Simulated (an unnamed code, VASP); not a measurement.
**Cross-check of TiSO between VASP and the unnamed code**

Wanted: the spread between two codes on one cell, functional and k mesh. Of the first pair: The structure shown is the start of the unnamed-code relaxation below; VASP solves that cell, so the two are compared at the walk's first step.

Main program and level: unnamed code; plane waves, with VASP 6.6.1 beside it; RPBE.

### Step 1. The structure

The cell holds 3 atoms: 1 Ti, 1 S and 1 O. Cell: a = 3.101 Å, b = 3.101 Å, c = 28.874 Å, α = 90.0°, β = 90.0°, γ = 120.0°. As first built, before any earlier steps moved the atoms or strained the cell (in the runner's words): the S of the upper face replaced by O in a single layer of TiS2. Vacuum lies along c. The height across the vacuum is the one that the program set for its solve, not the one typed.

### Step 2. The unnamed code: relaxation, RPBE

The unnamed code runs on its default PAW (the set named soft_2) files.

The two programs are compared at the cell with which this relaxation starts, whose forces are those of its first step.

The input, input.yaml:

```yaml
crystal:
  lattice:
    - [3.10075917, 0.0, 0.0]
    - [-1.55037959, 2.68533621, 0.0]
    - [0.0, 0.0, 18.80316428]
  atoms:
    - { symbol: Ti, position: [0.0, 0.0, 0.50008358] }
    - { symbol: S, position: [0.33333333, 0.66666667, 0.4325315] }
    - { symbol: O, position: [0.66666667, 0.33333333, 0.5674685] }
  periodic: [true, true, false]
kpoints:
  mp_grid: { grid: [8, 8, 1] }
scf:
  occupations: { method: fermi_dirac, width: 0.05 }
hamiltonian:
  xc: rpbe
output:
  forces: true
  stress: true
relax:
  f_tol: 0.02
  max_steps: 50
  cell: {}
```

Launch:

```sh
$ dft run input.yaml --threads 1 --pin off --max-ram 4096MiB --backend cpu --events-out ev --progress --plain --runs-dir out
```

Numbers of over 12 decimals in the logs are rounded to 6 here.

What it wrote:

```text
Warning: crystal.periodic: the lattice vector that does not repeat stood 0.000° off the slab's normal, 18.803 Å along it as the deck builds it. The run solves the slab on a vector along the normal, 28.874 Å long, with every atom where it was (on the deck's vector they left 16.27 Å outside them, and the widest stretch free of ions among them is 1.27 Å). A fractional position that the run reports is one of the run's ce [...]
crystal.periodic: the lattice vector that does not repeat stood 0.000° off the slab's normal, 18.803 Å along it as the deck builds it. The run solves the slab on a vector along the normal, 28.874 Å long, with every atom where it was (on the deck's vector they left 16.27 Å outside them, and the widest stretch free of ions among them is 1.27 Å). A fractional position that the run reports is one of the run's cell, which [...]
Engine: dft, aarch64-unknown-linux-gnu
Pseudopotentials: kind: paw
Pseudopotential: Ti, paw, valence charge 12, recommended cutoff 420 eV (normal), Ti.paw
Pseudopotential: S, paw, valence charge 6, recommended cutoff 420 eV (normal), S.paw
Pseudopotential: O, paw, valence charge 6, recommended cutoff 420 eV (normal), O.paw
Functional definition: RPBE
  parameter kappa = 0.804
  parameter beta = 0.066725
  exchange = rpbe_x(kappa = kappa, mu = beta*pi^2/3)
  correlation = pbe_c(beta = beta)
Crystal: 3 atoms, lattice volume = 240.426 Å³
Basis set: ecut = 420 eV, 4657 PW (Γ), exchange–correlation on 48×48×400 points (8 copies of the dense FFT grid, shifted against one another)
Bands: 16, of which v1, the nominal top of the filled ones, is band 12 counted from 1 (11 counted from 0)
Symmetry: 6 space group operations
Space group: P3m1 (ITA 156), of the structure as read, at distance tolerance 6.2e-5 Å
k-points: 10 of 64 (time reversal used)
Non-local potential: Ti, projectors of the file, l = 0: 3, l = 1: 2, l = 2: 3, l = 3: 1
Non-local potential: S, projectors of the file, l = 0: 2, l = 1: 2, l = 2: 2
Non-local potential: O, projectors of the file, l = 0: 2, l = 1: 2, l = 2: 1
PAW form: soft (Blöchl's): semilocal exchange-correlation on the pseudo side does not see the compensation charge
PAW frozen core: Ti, regenerated for the run's functional, and the local potential with it (the file was generated under x = pbe(κ = 0.804, μ = 0.219515), c = pbe(β = 0.066725))
PAW frozen core: S, regenerated for the run's functional, and the local potential with it (the file was generated under x = pbe(κ = 0.804, μ = 0.219515), c = pbe(β = 0.066725))
PAW frozen core: O, regenerated for the run's functional, and the local potential with it (the file was generated under x = pbe(κ = 0.804, μ = 0.219515), c = pbe(β = 0.066725))
PAW one-centre angular grid: Ti, 590 points (default); XC on 64 Gauss nodes
PAW one-centre angular grid: S, 110 points (default); XC on 64 Gauss nodes
[...]
SCF iter   1: F=—  HF=-3982.525928 eV  |F-HF|=—  |Δ(HF+E_count)|=         —  Δρ=2.09e-4  dr2=1.49e-5  ethr=3.25e-7  ⟨swp⟩=5.7  Hψ=2008  notcnv=0
preconditioner: auto → none  [insulator: Δε(μ)=0.640 eV  Ē_g=8.475 eV  σ=0.050 eV  W_gap=1.00  n_scr=16 (ndim 8)  ℏωp=9.3 eV  f_vac=0.794  D(μ)=0.01/eV (n_scr^D=0)  ε∞_Penn≈2.2]
SCF iter   2: F=—  HF=-3982.526790 eV  |F-HF|=—  |Δ(HF+E_count)|=   8.62e-4  Δρ=1.18e-4  dr2=2.40e-5  ethr=6.21e-8  ⟨swp⟩=2.7  Hψ=277  notcnv=0
SCF iter   3: F=—  HF=-3982.526980 eV  |F-HF|=—  |Δ(HF+E_count)|=   1.90e-4  Δρ=9.63e-5  dr2=3.43e-5  ethr=6.21e-8  ⟨swp⟩=2.7  Hψ=269  notcnv=0
SCF iter   4: F=—  HF=-3982.527138 eV  |F-HF|=—  |Δ(HF+E_count)|=   1.59e-4  Δρ=6.85e-5  dr2=4.28e-5  ethr=6.21e-8  ⟨swp⟩=2.9  Hψ=266  notcnv=0
SCF iter   5: F=—  HF=-3982.527167 eV  |F-HF|=—  |Δ(HF+E_count)|=   2.84e-5  Δρ=1.86e-5  dr2=1.08e-6  ethr=6.21e-8  ⟨swp⟩=2.1  Hψ=191  notcnv=0
SCF iter   6: F=—  HF=-3982.527110 eV  |F-HF|=—  |Δ(HF+E_count)|=   5.72e-5  Δρ=7.91e-6  dr2=8.53e-8  ethr=4.48e-9  ⟨swp⟩=3.3  Hψ=316  notcnv=0
SCF iter   7: F=—  HF=-3982.527112 eV  |F-HF|=—  |Δ(HF+E_count)|=   1.98e-6  Δρ=1.68e-6  dr2=8.69e-9  ethr=3.55e-10  ⟨swp⟩=3.2  Hψ=315  notcnv=0
SCF iter   8: F=—  HF=-3982.527112 eV  |F-HF|=—  |Δ(HF+E_count)|=   2.53e-7  Δρ=5.95e-7  dr2=1.30e-9  ethr=3.62e-11  ⟨swp⟩=3.0  Hψ=311  notcnv=0
SCF iter   9: F=—  HF=-3982.527112 eV  |F-HF|=—  |Δ(HF+E_count)|=   3.48e-8  Δρ=1.97e-7  dr2=8.04e-11  ethr=5.44e-12  ⟨swp⟩=2.5  Hψ=254  notcnv=0
SCF iter  10: F=—  HF=-3982.527112 eV  |F-HF|=—  |Δ(HF+E_count)|=  3.20e-10  Δρ=1.39e-7  dr2=4.52e-11  ethr=1.00e-12  ⟨swp⟩=9.4  Hψ=984  notcnv=0
SCF iter  11: F=-3982.527112 eV  HF=-3982.527112 eV  |F-HF|=7.28e-12  |Δ(HF+E_count)|=   1.64e-9  Δρ=4.79e-8  dr2=5.57e-12  ethr=1.00e-12  ⟨swp⟩=7.0  Hψ=873  notcnv=0
SCF 6 converged in 11 iterations: F = -3982.527112 eV  dr2 = 5.57e-12
relax step   6: F+E_penalty+E_count = -3982.52711198 eV  Δ(F+E_penalty+E_count) = -6.460e-3 eV  max|allowed force component| = 1.161e-2 eV/Å  Δτ_max = 0.0000 Å  P = +0.165 N/m  Ω = 255.939 Å³  fix = [c, alpha, beta]  reactions: c +0.000 N/m  stress off target by 1.65e-1 N/m on what of the cell is left free  SCF on the basis re-selected at this cell (its energy is not comparable with the rows above)  (11 SCF iters)
[...]
relax step   7: F+E_penalty+E_count = -3982.52706501 eV  Δ(F+E_penalty+E_count) = +4.697e-5 eV  max|allowed force component| = 4.358e-3 eV/Å  Δτ_max = 0.0004 Å  P = -0.007 N/m  Ω = 256.425 Å³  energy of the carried Pulay correction = -1.296e-4 eV  fix = [c, alpha, beta]  reactions: c -0.000 N/m  (7 SCF iters, dr2 threshold 4.32e-8 eV, accepted)
[...]
relax step   8: F+E_penalty+E_count = -3982.52720572 eV  Δ(F+E_penalty+E_count) = -1.407e-4 eV  max|allowed force component| = 4.362e-3 eV/Å  Δτ_max = 0.0000 Å  P = -0.006 N/m  Ω = 256.425 Å³  fix = [c, alpha, beta]  reactions: c -0.000 N/m  stress off target by 5.83e-3 N/m on what of the cell is left free  SCF on the basis re-selected at this cell (its energy is not comparable with the rows above)  (7 SCF iters)
basis re-selected at this cell: Δ(F+E_penalty+E_count) = -1.407e-4 eV, ΔP = +0.001 N/m vs the last step (what re-selecting the basis moved, of the pressure what is left beyond the Pulay correction that the steps carried, after the strain that the cell walked since its last selection, with what the two solves' SCF thresholds leave and, on support functions, any second-order correction that the steps lacked; it is no m [...]
SCF converged after 7 iterations
Free energy (F): -3982.527206 eV
Harris-Foulkes:  -3982.527205 eV  (|F-HF|=3.27e-7)
Internal energy: -3982.527046 eV  (E = F + TS)
E sigma→0 (E₀):  -3982.527126 eV
Entropy (-TS):   -0.000160 eV (-0.053 meV/atom)
Fermi energy:    -4.982484 eV
--- Per-component energies (eV) ---
  E_band       = -556.134286
  E_kinetic    = 552.711573
  E_local      = -37086.779996  (includes V_loc(G=0)·N_el)
  E_nonlocal   = 78.902545
  E_hartree    = 18205.155512
  E_xc         = -269.814205
  E_vxc        = -304.407533  (∫ρ·V_xc dr)
  E_paw        = -1812.615274  (= ΣΔE_a)
  E_vpaw       = -206.874529  (= ΣTr[D̂ρ^β])
  E_aug_tail   = 0.002571  (compensation charges beyond the density's cutoff)
  E_ewald      = 16350.019967
  E_core_change = -0.109739  (= ΣΔE_core)
  E_smearing   = -0.000160  (= −TS)
  E_closure    = -0.000000  (closes the sum)
  Σ components = -3982.527206   (vs F -3982.527206, Δ=0.00e0)
--- Forces (eV/Å), atoms counted from 1 ---
  atom   1  Ti    -0.00000000     0.00000000    -0.00078765
  atom   2  S      0.00000000    -0.00000000     0.00436194
  atom   3  O     -0.00000000     0.00000000    -0.00357396
  max |Σ_I F_I| component: 3.36e-7 eV/Å
--- 2D stress c σ (N/m, compression-positive) ---
       -0.005826      -0.000000      -0.000000
        0.000000      -0.005826      -0.000000
       -0.000000      -0.000000      -0.000000
  P = ½ c Tr σ = -0.0058 N/m
--- Relaxed structure (6 steps of the walk, 6 accepted, 2 SCFs on fresh bases) ---
  F+E_penalty+E_count = -3982.52720572 eV   max|allowed force component| = 4.362e-3 eV/Å   (the final SCF, on the basis selected at the relaxed cell)
  cell:  # Å, volume = 256.4252 Å³
    - [3.202270, 2.981255730925108e-9, 0]
    - [-1.601135, 2.773247, 0]
    - [0, 0, 28.874485]
  atoms:
    - { symbol: Ti, position: [0, 0, 0.334777] }
    - { symbol: S, position: [0.333333, 0.666667, 0.279634] }
    - { symbol: O, position: [0.666667, 0.333333, 0.362449] }
```

It took 30 s on 1 thread of Arm Neoverse V2, shared host; peak memory 0.41 GiB.

Reading the cycles: dr2 is the Hartree energy of the density residual (eV), the measure of convergence; HF is the Harris–Foulkes estimate of the energy, which meets the free energy F at convergence.

### Step 3. VASP: single point, RPBE, start cell, pair 1

The same cell, functional, mesh and smearing now go to VASP, with its own data sets.

Lines of VASP's logs that name or quote its potential files are left out.

The input, INCAR:

```
SYSTEM = TiSO
PREC = Accurate
ENCUT = 520
EDIFF = 1E-06
NELM = 120
ISMEAR = -1
SIGMA = 0.05
LREAL = .FALSE.
ALGO = Normal
GGA = RP
NBANDS = 18
LASPH = .TRUE.
LORBIT = 11
LWAVE = .FALSE.
LCHARG = .FALSE.
ISIF = 2
LDIPOL = .TRUE.
IDIPOL = 3
DIPOL = 0.5 0.5 0.326
LVHAR = .TRUE.
GGA_COMPAT = .FALSE.
EFERMI = MIDGAP
NELMDL = -8
```

The input, POSCAR:

```
TiSO
1.0
    3.1007590000      0.0000000000      0.0000000000
   -1.5503800000      2.6853360000      0.0000000000
    0.0000000000      0.0000000000     28.8744850000
Ti S O
1 1 1
Direct
    0.0000000000      0.0000000000      0.3256561632
    0.3333334408      0.6666666667      0.2816660107
    0.6666668817      0.3333333333      0.3695374307
```

The input, KPOINTS:

```
Automatic mesh
0
Gamma
8 8 1
0 0 0
```

Potentials, in the order of the species: Ti_sv, S and O (PBE family, release 64).

Launch:

```sh
$ mpirun -np 1 vasp_std
```

What it wrote:

```text
[banner, memory and clock lines left out]
running    1 mpi-ranks, on    1 nodes
 distrk:  each k-point on    1 cores,    1 groups
 distr:  one band on    1 cores,    1 groups

 POSCAR found type information on POSCAR TiS O
 POSCAR found :  3 types and       3 ions
|                                                                             |
|               ----> ADVICE to this user running VASP <----                  |
|                                                                             |
|     You enforced a specific xc type in the INCAR file but a different       |
|     [... a line on the potential file left out ...]
|     I HOPE YOU KNOW WHAT YOU ARE DOING!                                     |
|                                                                             |

 LDA part: xc-table for (Slater+PW92), standard interpolation
 POSCAR, INCAR and KPOINTS ok, starting setup
 FFT: planning ... GRIDC
 FFT: planning ... GRID_SOFT
 FFT: planning ... GRID
 WAVECAR not read
 entering main loop
       N       E                     dE             d eps       ncg     rms          rms(c)
DAV:   1     0.206643854487E+03    0.20664E+03   -0.11327E+04   440   0.104E+03
DAV:   2     0.778969835131E+01   -0.19885E+03   -0.19226E+03   476   0.268E+02
DAV:   3    -0.244823116332E+02   -0.32272E+02   -0.32143E+02   584   0.107E+02
DAV:   4    -0.258423252341E+02   -0.13600E+01   -0.13568E+01   490   0.211E+01
DAV:   5    -0.259236296676E+02   -0.81304E-01   -0.81290E-01   548   0.426E+00
DAV:   6    -0.259244405397E+02   -0.81087E-03   -0.81084E-03   526   0.525E-01
DAV:   7    -0.259244690735E+02   -0.28534E-04   -0.28534E-04   560   0.806E-02
DAV:   8    -0.259244692978E+02   -0.22439E-06   -0.22434E-06   496   0.853E-03    0.190E+01
DAV:   9    -0.228234737380E+02    0.31010E+01   -0.49559E+01   530   0.637E+01    0.190E+01
DAV:  10    -0.218511047499E+02    0.97237E+00   -0.89060E+01   498   0.452E+01    0.949E+00
DAV:  11    -0.202762625448E+02    0.15748E+01   -0.69808E+00   546   0.242E+01    0.189E+00
DAV:  12    -0.203095965892E+02   -0.33334E-01   -0.37004E-01   432   0.447E+00    0.201E+00
DAV:  13    -0.203033990871E+02    0.61975E-02   -0.27268E-02   488   0.115E+00    0.136E+00
DAV:  14    -0.202867842942E+02    0.16615E-01   -0.14385E-01   492   0.225E+00    0.274E-01
[...]
DAV:  22    -0.202856349410E+02   -0.67197E-04   -0.71029E-06   418   0.157E-02    0.270E-03
DAV:  23    -0.202856649911E+02   -0.30050E-04   -0.12224E-06   378   0.655E-03    0.107E-03
DAV:  24    -0.202856924368E+02   -0.27446E-04   -0.18451E-06   388   0.434E-03    0.850E-04
DAV:  25    -0.202857014965E+02   -0.90597E-05   -0.51913E-07   378   0.331E-03    0.104E-03
DAV:  26    -0.202857053589E+02   -0.38624E-05   -0.13614E-07   340   0.173E-03    0.300E-04
DAV:  27    -0.202857085532E+02   -0.31943E-05   -0.11459E-07   326   0.136E-03    0.465E-04
DAV:  28    -0.202857095682E+02   -0.10149E-05   -0.53109E-08   336   0.949E-04    0.148E-04
DAV:  29    -0.202857099002E+02   -0.33198E-06   -0.50375E-09   284   0.378E-04
   1 F= -.20285710E+02 E0= -.20285670E+02  d E =-.788468E-04
```

(Part 1 of 2 ends here.)

[Lines on the potential files, build, host, timing and source positions are cut from VASP's logs without a mark.]

[Logs are printed without paths, hosts, clocks, repeated set-up lines and the standing remarks that a program may print on its own settings, such as how far it seeks lower states.]

[Hosts, paths, dates, database ids (printed as entryN), source tags and the programs' standing remarks are cut or masked in the printed files.]

[VASP runs that did not converge can be left out without a line of their own.]
